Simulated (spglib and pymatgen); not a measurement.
## Na(VS2)2 in Pm

Space group Pm (No. 6); a = 5.7575 Å, b = 3.5031 Å, c = 7.1059 Å, α = 90.00°, β = 103.44°, γ = 90.00°

```json
[
 {"atom": "Na", "site": "1b", "symmetry": "m", "x": "0.6533", "y": "0.5000", "z": "0.4955"},
 {"atom": "V", "site": "1a", "symmetry": "m", "x": "0.0105", "y": "0.0000", "z": "0.9984"},
 {"atom": "V", "site": "1b", "symmetry": "m", "x": "0.4865", "y": "0.5000", "z": "0.9866"},
 {"atom": "S", "site": "1a", "symmetry": "m", "x": "0.6083", "y": "0.0000", "z": "0.7955"},
 {"atom": "S", "site": "1a", "symmetry": "m", "x": "0.3964", "y": "0.0000", "z": "0.1956"},
 {"atom": "S", "site": "1b", "symmetry": "m", "x": "0.1042", "y": "0.5000", "z": "0.7910"},
 {"atom": "S", "site": "1b", "symmetry": "m", "x": "0.8908", "y": "0.5000", "z": "0.1875"}
]
```

Task: How many optical modes are there at Γ, of which symmetry, and which show in IR and Raman spectra?

Result: Point group m, 7 atoms in the primitive cell, 21 modes. Γ = 14A' + 7A''. Acoustic: 2A' + A''. IR active: 12A' + 6A''. Raman active: 12A' + 6A''. Silent: none. (Labels as in phonopy's character tables, standard setting.)

Task: Can this crystal be polar, piezoelectric or chiral, and how many independent tensor components has it?

Result: Point group: m
Centre of inversion: no
Chiral (Sohncke) group: no
Spontaneous polarisation: allowed, components x, z
Dielectric tensor: 4 independent; non-zero ε11, ε22, ε33, ε13
Piezoelectric tensor: 10 independent; non-zero d11, d12, d13, d15, d24, d26, d31, d32, d33, d35
Elastic tensor: 13 independent; non-zero C11, C12, C13, C15, C22, C23, C25, C33, C35, C44, C46, C55, C66

(Cartesian frame: b along y, a along x; Voigt indices.)

Coordinates from mp-676586 of the Materials Project (computed, not measured). Worked out with spglib and pymatgen to 0.01 Å.
